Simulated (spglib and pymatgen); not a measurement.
```
CELL_PARAMETERS angstrom
      3.96290     0.00000     0.00000
     -1.98145     3.43197     0.00000
      0.00000     0.00000    19.74686
ATOMIC_POSITIONS crystal
  Ho 0.00000 0.00000 0.50000
  Ho 0.00000 0.00000 0.00000
  Zn 0.66667 0.33333 0.25000
  Zn 0.33333 0.66667 0.75000
  Zn 0.66667 0.33333 0.62854
  Zn 0.33333 0.66667 0.37146
  Zn 0.33333 0.66667 0.12854
  Zn 0.66667 0.33333 0.87146
  P  0.66667 0.33333 0.08385
  P  0.33333 0.66667 0.91615
  P  0.33333 0.66667 0.58385
  P  0.66667 0.33333 0.41615
  P  0.66667 0.33333 0.75000
  P  0.33333 0.66667 0.25000
```

### Question
Compute the reciprocal basis b1, b2, b3 (a_i·b_j = 2π δ_ij).

### Answer
rows in 1/Å:
```
1.5855  0.9154  0.0000
0.0000  1.8308  0.0000
0.0000  0.0000  0.3182
```

Zone volume 0.9236 Å⁻³.

### Question
Reduce the Γ-centred 12×12×2 Monkhorst–Pack mesh by symmetry and time reversal: how many points are left?

### Answer
38 of 288.

Coordinates from mp-1212366 of the Materials Project (computed, not measured). By spglib and pymatgen, symprec 0.01 Å.
